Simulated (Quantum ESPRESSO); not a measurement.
# Habitual settings against a tight run: TePb₂S (P1, 4 atoms in the cell)

Self-consistent single point.

```xyz
4
Lattice="4.4745 0.0000 0.0000 0.0000 4.4745 0.0000 0.0000 0.0000 6.3509" Properties=species:S:1:pos:R:3 pbc="T T T"
Te     2.3075     2.1281    -0.0191
Pb    -0.0846     0.0674     0.0039
Pb     2.1631     2.2784     3.1925
S      0.0885     0.0006     3.1735
```

Computed with PBEsol, GBRV 1.5 ultrasoft (PBESOL) pseudopotentials (plane waves; Quantum ESPRESSO).

Base settings: ecutwfc = 40 Ry; ecutrho = 200 Ry; occupations = smearing; smearing = mp; degauss = 0.0073499 Ry; potentials = {Te: te_pbesol_v1.uspp.F.UPF, Pb: pb_pbesol_v1.uspp.F.UPF, S: s_pbesol_v1.4.uspp.F.UPF}; K_POINTS = automatic 4 4 3 0 0 0; conv_thr = 1e-11 Ry; mixing_beta = 0.3.

Tight run (finer mesh or higher cutoff; not a proven limit): ecutwfc: 40 Ry → 56 Ry; ecutrho: 200 Ry → 280 Ry; conv_thr: 1e-11 Ry → 7.3e-11 Ry; K_POINTS: automatic 4 4 3 0 0 0 → automatic 6 6 5 0 0 0. It gave top of the valence band (on the code's own zero) 6.90 eV; gap on the k-point mesh 0.50 eV; pressure -2.21 GPa; largest force (vector length) 0.556 eV/Å.

Quick runs, as changes from the base:
- A: the base itself
- B: ecutwfc: 40 Ry → 32 Ry; ecutrho: 200 Ry → 160 Ry; pseudopotentials: {Te: te_pbesol_v1.uspp.F.UPF, Pb: pb_pbesol_v1.uspp.F.UPF, S: s_pbesol_v1.4.uspp.F.UPF} → {Te: te_lda_v1.uspp.F.UPF, Pb: pb_lda_v1.uspp.F.UPF, S: s_lda_v1.4.uspp.F.UPF}; K_POINTS: automatic 4 4 3 0 0 0 → automatic 2 2 2 0 0 0 [LDA (PZ)]
- C: ecutwfc: 40 Ry → 28 Ry; ecutrho: 200 Ry → 140 Ry; smearing: mp → gauss; degauss: 0.0073499 Ry → 0.0099958 Ry; pseudopotentials: {Te: te_pbesol_v1.uspp.F.UPF, Pb: pb_pbesol_v1.uspp.F.UPF, S: s_pbesol_v1.4.uspp.F.UPF} → {Te: te_lda_v1.uspp.F.UPF, Pb: pb_lda_v1.uspp.F.UPF, S: s_lda_v1.4.uspp.F.UPF}; K_POINTS: automatic 4 4 3 0 0 0 → automatic 4 4 4 1 1 1 [LDA (PZ)]
- D: ecutwfc: 40 Ry → 24 Ry; ecutrho: 200 Ry → 120 Ry; smearing: mp → gauss; degauss: 0.0073499 Ry → 0.0099958 Ry; conv_thr: 1e-11 Ry → 7.3e-06 Ry; K_POINTS: automatic 4 4 3 0 0 0 → automatic 1 1 1 1 1 1
- E: ecutwfc: 40 Ry → 20 Ry; ecutrho: 200 Ry → 100 Ry; smearing: mp → gauss; degauss: 0.0073499 Ry → 0.036749 Ry; K_POINTS: automatic 4 4 3 0 0 0 → automatic 2 2 2 0 0 0

Energies are extrapolated to zero smearing width, which holds to low order in the width alone (under cold and Methfessel-Paxton smearing the free energy itself is taken).

Dashes: energy of B, C, another energy zero; gap of D, left out as unsure on this mesh or at this smearing; time of D, E, under 30 s; gap of E, no gap found.

Gaps are read on each run's own mesh, which may miss the band edges.

† marks runs with another functional, U, potentials or spin treatment: their distance from the tight run is not a convergence error alone.

The count of work is k-points × plane waves × bands × iterations; it is no time. Core times come from one kind of shared machine and are given to one figure; runs under 30 s give none.

The starting cell comes from a database of computed structures (which also holds hypothetical and non-ambient phases and stackings), without a prior relaxation at this level. Its atoms were displaced at random from the sites of space group no. 123. Spin-orbit coupling is off.

```tsv
run	energy less tight (meV/atom)	pressure less tight (GPa)	largest miss in a force vector (eV/Å)	gap on the mesh less tight (eV)	count of work / tight	core time / tight (rough)
A	-8.1	-0.12	0.042	0.310	0.18	0.2
B†	–	1.26	1.432	-0.228	0.038	0.08
C†	–	-1.37	0.028	0.864	0.14	0.1
D	-1555.1	-10.27	0.798	–	0.0015	–
E	640.1	-8.45	1.017	–	0.019	–
```

Among the runs at the tight run's level, the energy misses run from 8.1 to 1555.1 meV/atom.

Left out of this page: 1 run of the series outside the window shown, repeating another row's setting, or not comparable.
